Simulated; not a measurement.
Planning a run of the program on InSe/InSe (GaSe type bilayer). The input:

```yaml
crystal:
  lattice:
    - [3.9571660273, 0.0, 0.0]
    - [-1.9785830136, 3.4270063066, 0.0]
    - [0.0, 0.0, 50.1]
  atoms:
    - { symbol: In, position: [0.3333333333, 0.6666666667, 0.4467282312] }
    - { symbol: In, position: [0.3333333333, 0.6666666667, 0.3917902105] }
    - { symbol: Se, position: [0.6666666667, 0.3333333333, 0.4725205434] }
    - { symbol: Se, position: [0.6666666667, 0.3333333333, 0.3659201593] }
    - { symbol: In, position: [0.0, 0.0, 0.6082083365] }
    - { symbol: In, position: [0.0, 0.0, 0.5532742496] }
    - { symbol: Se, position: [0.3333333333, 0.6666666667, 0.6340798407] }
    - { symbol: Se, position: [0.3333333333, 0.6666666667, 0.5275149066] }
  periodic: [true, true, false]
kpoints:
  mp_grid: { grid: [9, 9, 1] }
hamiltonian:
  xc: pbesol
  pseudopotentials: { kind: paw, paw: { folder: soft_1 }, xc_functional: pbe }
scf:
  occupations: { method: fixed }
gw:
  n_empty_bands: 390
  ecut_chi: 100
  qp_bands: [v1, c1]
  qp_kpoints: []
  bse:
    transition_bands: [v10, c5]
    qp_source: scissors
    spin: both
    broadening: 0.05
    e_max: 6
    de: 0.05
    n_excitons: 12
    scissors: 0.855
```

```sh
dft run input.yaml --threads 2 --pin off --max-ram 92160MiB --backend cuda --events-out ev --progress --plain --runs-dir out --devices 1 --max-vram 13GiB
```

**Question.** Estimate wall time and host memory on 1 × NVIDIA H100 80GB HBM3 (shared by 6 runs) with 2 threads of AMD EPYC 7R13 (Zen 3), shared host.

It took 4.6 min; on shared hardware allow 2.3 min to 9.3 min. Peak host memory was 7.1 GiB. The sizes that set the cost: 13463 plane waves a state, 12 irreducible k points, 448 bands summed, 1599 plane waves in the screening, 4060 rows in the electron-hole matrix and 12 SCF cycles.

The kernel grows as the square of the matrix size, and full diagonalisation as its cube.

[Paths, hosts, dates, memory and timing lines, banners, echoed tables and standing remarks are left out of the program output.]

[Logs are printed without paths, hosts, clocks, repeated set-up lines and the standing remarks that a program may print on its own settings, such as how far it seeks lower states.]

[Runs of the session that timed out or met a known fault of the program may be left out.]

[Cells called generated may have been cut or substituted from an entry of the Crystallography Open Database or the Materials Project.]

[Hosts, paths, dates, database ids (printed as entryN), source tags and the programs' standing remarks are cut or masked in the printed files.]
